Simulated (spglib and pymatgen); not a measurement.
```cif
data_Mn14O24Pr2
_chemical_formula_sum 'Pr2 Mn14 O24'
_space_group_name_H-M_alt 'C2/m'
_space_group_IT_number 12
_space_group_name_Hall '-C 2y'
_cell_length_a 10.70103
_cell_length_b 7.55265
_cell_length_c 7.57611
_cell_angle_alpha 90.000
_cell_angle_beta 134.700
_cell_angle_gamma 90.000
loop_
_space_group_symop_operation_xyz
  'x, y, z'
  '-x, -y, -z'
  '-x, y, -z'
  'x, -y, z'
  'x+1/2, y+1/2, z'
  '-x+1/2, -y+1/2, -z'
  '-x+1/2, y+1/2, -z'
  'x+1/2, -y+1/2, z'
loop_
_atom_site_label
_atom_site_type_symbol
_atom_site_symmetry_multiplicity
_atom_site_Wyckoff_symbol
_atom_site_fract_x
_atom_site_fract_y
_atom_site_fract_z
_atom_site_occupancy
Pr1 Pr 2 a 0.00000 0.00000 0.00000 1
Mn1 Mn 2 c 0.50000 0.50000 0.50000 1
Mn2 Mn 2 d 0.00000 0.50000 0.50000 1
Mn3 Mn 2 b 0.00000 0.50000 0.00000 1
Mn4 Mn 4 e 0.25000 0.25000 0.00000 1
Mn5 Mn 4 f 0.25000 0.25000 0.50000 1
O1 O 8 j 0.49240 0.19270 0.16630 1
O2 O 4 i 0.32870 0.50000 0.13330 1
O3 O 4 i 0.17770 0.00000 0.48680 1
O4 O 8 j 0.30780 0.17480 0.31210 1
```

Task: List the strongest reflections for Cu Kα1 radiation (λ = 1.54056 Å).

Result: Simulated powder pattern, Cu Kα1, λ = 1.54056 Å (kinematic, ideal powder, no thermal factors, no anomalous dispersion; the 30 strongest lines at most, above 1 %, up to 2θ = 90°):

| 2θ (°) | I/Imax (%) | hkl |
|---|---|---|
| 16.45 | 7.7 | (001) |
| 16.53 | 15 | (110) |
| 16.56 | 22 | (-1 1 1)+(-2 0 1) |
| 33.25 | 53 | (002) |
| 33.41 | 100 | (220) |
| 33.47 | 48 | (-4 0 2) |
| 33.48 | 99 | (-2 2 2) |
| 37.30 | 7.1 | (201) |
| 37.52 | 12 | (-3 1 3) |
| 37.60 | 12 | (130) |
| 41.14 | 6.6 | (022) |
| 41.32 | 7.3 | (-4 2 2) |
| 47.79 | 26 | (400) |
| 48.00 | 26 | (-4 0 4) |
| 48.15 | 26 | (040) |
| 59.47 | 24 | (222) |
| 59.60 | 25 | (-2 2 4) |
| 59.75 | 25 | (-6 2 2) |
| 59.77 | 24 | (042) |
| 59.88 | 24 | (-6 2 4) |
| 59.91 | 24 | (-4 4 2) |
| 70.19 | 12 | (440) |
| 70.32 | 6.3 | (-8 0 4) |
| 70.35 | 12 | (-4 4 4) |
| 79.72 | 8.5 | (620) |
| 80.07 | 7.4 | (-6 2 6) |
| 80.27 | 7.4 | (260) |
| 80.31 | 8.3 | (-2 6 2) |
| 89.29 | 6.5 | (044) |
| 89.78 | 6.3 | (-8 4 4) |

The structure is the DFT-relaxed one (GGA, GGA+U or r2SCAN) of Materials Project entry mp-1188985. Analysis: spglib and pymatgen, 0.01 Å.
